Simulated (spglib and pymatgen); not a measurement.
Eu(BO$_{2}$)$_{2}$: one structure

Eu(BO2)2: orthorhombic, a = 12.0590 Å, b = 4.3421 Å, c = 6.5232 Å, α = 90.00°, β = 90.00°, γ = 90.00°.

Question: Give the spacings of the planes (-1 -1 3) and (-2 3 0) and the angle between them.

Answer: d(-1 -1 3) = 1.919 Å, d(-2 3 0) = 1.407 Å, angle between normals 113.1°; both lie in the zone [-9 -6 -5].

Question: Compute d for (2 1 -1) and (1 1 -1) and their interplanar angle.

Answer: d(2 1 -1) = 3.100 Å, d(1 1 -1) = 3.462 Å, angle between normals 14.3°; both lie in the zone [011].

Question: Give the spacings of the planes (-2 1 2) and (210) and the angle between them.

Answer: d(-2 1 2) = 2.394 Å, d(210) = 3.524 Å, angle between normals 77.6°; both lie in the zone [-1 2 -2].

Coordinates from mp-540879 of the Materials Project (computed, not measured). (spglib and pymatgen; tolerance 0.01 Å.)
